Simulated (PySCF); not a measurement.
Spectroscopic constants of BeF+, closed-shell singlet (lowest of 2S+1 = 1, 3 at CCSD(T)/def2-TZVPP on PBE0 minima; our sources give no spin for the ground state, which may be another).

The constants come from a fifth-degree fit in 1/R (seven points, main isotopes). Runs in def2 and cc sets follow the lowest solution found near the PBE0 minimum. The singlet is held restricted.

Rows in 3-21G carry no dispersion term and start afresh at each structure.

Codes used: PySCF for 3-21G rows. 

Energies at HF/3-21G:

| R (Å) | E (hartree) |
|---|---|
| 1.227875 | -113.15712815 |
| 1.260882 | -113.16572446 |
| 1.291249 | -113.17061292 |
| 1.325577 | -113.17321878 |
| 1.359905 | -113.17324353 |
| 1.399514 | -113.17065973 |
| 1.445724 | -113.16484866 |

Question: With a reduced mass of 6.1126 u, find the minimum, the force constant and the constants.

Answer: A fifth-degree polynomial in 1/R puts the minimum at r_e = 1.3428 Å with force constant 864 N/m. Then ω_e = (1/2πc)√(k/μ) = 1549 cm⁻¹ and B_e = h/(8π²cμr_e²) = 1.529 cm⁻¹; the cubic and quartic terms give α_e = 0.014 and ω_e x_e = 9.1 cm⁻¹.
